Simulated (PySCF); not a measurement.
Gas-phase reaction: 3 GeH2 + 5 F → 2 GeH3F + GeF3

Computed with PySCF (xtb for GFN2) and rigid-rotor harmonic-oscillator thermochemistry at 1 bar. † marks an energy on the PBE0/def2-TZVP geometry and frequencies; other levels use their own. MP2 freezes the core. 6-31G* has spherical d functions here. Open shells (unrestricted): F (multiplicity 2), GeF3 (multiplicity 2); the rest are closed-shell singlets. GFN2 has no spin-polarisation term. Spin-orbit splitting is ignored; it lowers the true energy and changes the entropy of F. B3LYP is the form with VWN-RPA correlation. Ge: all electrons, no relativistic terms. GeH2, GeF3: computed as isolated molecules; such fragments, hydroxides, amides, oligomers or adducts are transient or little studied in the gas. MP2 isn't extrapolated to the basis-set limit.

| level | ΔH°(298 K), kJ |
|---|---|
| B3LYP/6-31G* | ___ |
| BLYP/def2-TZVP† | -2315 |
| GFN2-xTB | -2101 |
| HF/def2-TZVP† | -1720 |
| MP2/def2-SVP† | ___ |
| MP2/def2-TZVPP† | -2512 |
| PBE0/def2-QZVP† | -2332 |
| PBE0/def2-SVP† | -2298 |
| r2SCAN/def2-TZVP† | ___ |
| ωB97M-V/def2-TZVP† | ___ |
| ωB97X-V/def2-TZVP† | -2369 |

Task: What belongs in the gaps?

Result: 
- B3LYP/6-31G*, ΔH°(298 K), kJ: -2251
- MP2/def2-SVP†, ΔH°(298 K), kJ: -2380
- r2SCAN/def2-TZVP†, ΔH°(298 K), kJ: -2405
- ωB97M-V/def2-TZVP†, ΔH°(298 K), kJ: -2335
